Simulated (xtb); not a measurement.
Harmonic IR lines of one isomer of C$_{2}$H$_{6}$N$_{2}$O, unscaled. Computed with GFN2-xTB (xtb 6.7.1).

wavenumber (cm⁻¹): 286 (w), 405 (w), 742 (w), 768 (s), 882 (w), 927 (w), 939 (w), 1036 (m), 1063 (m), 1149 (s), 1226 (w), 1262 (w), 1331 (w), 1340 (m), 1543 (w), 1754 (vs), 2853 (m), 2916 (w), 3030 (m), 3097 (s)

Question: Say which structure gives these lines.
(A) `[H]/N=C/NCO`
(B) `[H]/N=C(\N)OC`
(C) `NC/N=C/O`
(D) `NC/N=C\O`

Answer: D, `NC/N=C\O`
